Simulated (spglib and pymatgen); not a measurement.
Mg₃Si(O₂F)₂: one structure

The cell below is in an arbitrary setting: basis, origin, orientation and order of atoms are not standard.

```cif
data_F8Mg12O16Si4
_chemical_formula_sum 'F8 Mg12 O16 Si4'
_space_group_name_H-M_alt 'P 1'
_space_group_IT_number 1
_cell_length_a 10.04185
_cell_length_b 4.76020
_cell_length_c 13.64387
_cell_angle_alpha 90.000
_cell_angle_beta 55.207
_cell_angle_gamma 118.297
loop_
_space_group_symop_operation_xyz
  'x, y, z'
loop_
_atom_site_label
_atom_site_type_symbol
_atom_site_fract_x
_atom_site_fract_y
_atom_site_fract_z
_atom_site_occupancy
F1 F 0.42028 0.10413 0.66753 1
F2 F 0.75212 0.43597 0.66753 1
F3 F 0.25212 0.89125 0.16753 1
F4 F 0.18690 0.32603 0.73275 1
F5 F 0.85506 0.99419 0.73275 1
F6 F 0.68690 0.87075 0.23275 1
F7 F 0.92028 0.55941 0.16753 1
F8 F 0.35506 0.53891 0.23275 1
Mg1 Mg 0.23998 0.14144 0.83338 1
Mg2 Mg 0.86720 0.26866 0.06690 1
Mg3 Mg 0.50646 0.90792 0.06690 1
Mg4 Mg 0.64653 0.06402 0.60720 1
Mg5 Mg 0.46065 0.37814 0.29308 1
Mg6 Mg 0.60072 0.50218 0.83338 1
Mg7 Mg 0.14653 0.05202 0.10720 1
Mg8 Mg 0.96065 0.36614 0.79308 1
Mg9 Mg 0.73998 0.16150 0.33338 1
Mg10 Mg 0.10072 0.52224 0.33338 1
Mg11 Mg 0.00646 0.92798 0.56690 1
Mg12 Mg 0.36720 0.28872 0.56690 1
O1 O 0.83251 0.48170 0.42122 1
O2 O 0.33251 0.00630 0.92122 1
O3 O 0.27467 0.42386 0.47906 1
O4 O 0.19819 0.84131 0.40903 1
O5 O 0.90899 0.05211 0.49125 1
O6 O 0.40899 0.58885 0.99125 1
O7 O 0.62782 0.31704 0.12591 1
O8 O 0.77467 0.94846 0.97906 1
O9 O 0.97936 0.11312 0.27437 1
O10 O 0.69819 0.37805 0.90903 1
O11 O 0.12782 0.76158 0.62591 1
O12 O 0.47936 0.66858 0.77437 1
O13 O 0.49121 0.13433 0.40903 1
O14 O 0.99121 0.67107 0.90903 1
O15 O 0.61597 0.75909 0.49125 1
O16 O 0.11597 0.29583 0.99125 1
Si1 Si 0.77313 0.60431 0.98060 1
Si2 Si 0.83405 0.82585 0.41968 1
Si3 Si 0.27313 0.76493 0.48060 1
Si4 Si 0.33405 0.66523 0.91968 1
```

Q: What is the symmetry of this crystal? Give space group, standard cell and sites.

A: Orthorhombic, point group mmm, Pearson symbol oP40; the primitive cell holds 40 atoms. Sites, in one of the equivalent choices of origin:

Space group Pnma (No. 62); a = 10.3911 Å, b = 8.8419 Å, c = 4.7602 Å, α = β = γ = 90.00°

| atom | site | symmetry | x | y | z |
|---|---|---|---|---|---|
| Mg | 8d | 1 | 0.1332 | 0.0696 | 0.5100 |
| Mg | 4c | .m. | 0.0929 | 0.7500 | 0.0060 |
| Si | 4c | .m. | 0.2195 | 0.2500 | 0.0803 |
| O | 8d | 1 | 0.2911 | 0.1035 | 0.2316 |
| O | 4c | .m. | 0.2211 | 0.2500 | 0.7377 |
| O | 4c | .m. | 0.0742 | 0.2500 | 0.2223 |
| F | 8d | 1 | 0.0326 | 0.5841 | 0.2724 |

Structure: Materials Project mp-558458, relaxed with DFT. By spglib and pymatgen, symprec 0.01 Å.
